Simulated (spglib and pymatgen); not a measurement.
Nb$_{4}$CoS$_{8}$ structure problem

Space group P6₃/mmc (No. 194); a = 6.716 Å, b = 6.716 Å, c = 12.005 Å, α = 90.00°, β = 90.00°, γ = 120.00°

```json
[
 {"atom": "Nb", "site": "6h", "symmetry": "mm2", "x": "0.0127", "y": "0.5063", "z": "0.2500"},
 {"atom": "Nb", "site": "2b", "symmetry": "-6m2", "x": "0.0000", "y": "0.0000", "z": "0.2500"},
 {"atom": "Co", "site": "2a", "symmetry": "-3m.", "x": "0.0000", "y": "0.0000", "z": "0.0000"},
 {"atom": "S", "site": "12k", "symmetry": ".m.", "x": "0.3334", "y": "0.1667", "z": "0.1205"},
 {"atom": "S", "site": "4f", "symmetry": "3m.", "x": "0.3333", "y": "0.6667", "z": "0.1166"}
]
```

Primitive lattice vectors (Å):
```
 6.7156   0.0000   0.0000
-3.3578   5.8158   0.0000
 0.0000   0.0000  12.0053
```

Compute the reciprocal basis b1, b2, b3 (a_i·b_j = 2π δ_ij).

rows in 1/Å:
```
0.9356  0.5402  0.0000
0.0000  1.0804  0.0000
0.0000  0.0000  0.5234
```

Zone volume 0.5290 Å⁻³.

Reduce the Γ-centred 6×6×4 Monkhorst–Pack mesh by symmetry and time reversal: how many points are left?

21 of 144.

Give a standard band path and its points in this reciprocal basis.

This is not unique; one that fits is the path of Hinuma et al. (seekpath, lattice type hP2): Γ–M, M–K, K–Γ, Γ–A, A–L, L–H, H–A, L–M, H–K.

| point | k1 | k2 | k3 |
|---|---|---|---|
| Γ | 0.0000 | 0.0000 | 0.0000 |
| M | 0.5000 | 0.0000 | 0.0000 |
| K | 0.3333 | 0.3333 | 0.0000 |
| A | 0.0000 | 0.0000 | 0.5000 |
| L | 0.5000 | 0.0000 | 0.5000 |
| H | 0.3333 | 0.3333 | 0.5000 |

The structure is the DFT-relaxed one (GGA, GGA+U or r2SCAN) of Materials Project entry mp-1094100. Worked out with spglib and pymatgen to 0.01 Å.
